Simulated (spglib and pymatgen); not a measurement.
Space group C2/c (No. 15); a = 15.2445 Å, b = 6.4262 Å, c = 7.0357 Å, α = 90.00°, β = 98.03°, γ = 90.00°

```csv
atom,site,symmetry,x,y,z
Sm,8f,1,0.1071,0.2077,0.5773
S,4e,2,0.0000,0.0655,0.2500
Cl,8f,1,0.4118,0.1061,0.0746
Cl,8f,1,0.2203,0.0799,0.3206
```

**Question.** Decompose the zone-centre vibrations into irreducible representations and say which are IR or Raman active.

**Answer.** Point group 2/m, 14 atoms in the primitive cell, 42 modes. Γ = 10Ag + 11Bg + 10Au + 11Bu. Acoustic: Au + 2Bu. IR active: 9Au + 9Bu. Raman active: 10Ag + 11Bg. Silent: none. (Labels as in phonopy's character tables, standard setting.)

Coordinates from mp-29880 of the Materials Project (computed, not measured). (spglib and pymatgen; tolerance 0.01 Å.)
